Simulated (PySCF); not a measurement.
Isomers of C3H4O. All species are isolated molecules in the gas phase. One relaxed conformer stands for each flexible species; it need not be the lowest. Strings in code marks are SMILES.

The brightest of the four lowest singlets (TDA) from two functionals at the same geometries (M06-2X/def2-TZVP), both in PySCF: PBE-D3(BJ)/def2-TZVP and M06-2X/def2-TZVP. Excitations are Tamm–Dancoff values on a coarser integration grid. The basis has no diffuse functions, so Rydberg states are missing or too high.

```tsv
species	PBE-D3(BJ)/def2-TZVP (eV)
`C=C1CO1`	7.38
`O=CC=C` (C–C–C–O torsion 180°)	6.52
`CC1=CO1`	3.86
`OC1=CC1` (H–O–C–C torsion 180°)	6.78
```

Problem. What does M06-2X/def2-TZVP give for each?

Solution. 
- `C=C1CO1`: 7.86
- `O=CC=C` (C–C–C–O torsion 180°): 7.06
- `CC1=CO1`: 5.01
- `OC1=CC1` (H–O–C–C torsion 180°): 7.14
Over these rows, drawn at random from the members with no instability flagged (it was tested for open shells, ions and some series alone), PBE minus M06-2X: mean -0.63 eV, from -1.15 eV to -0.36 eV.
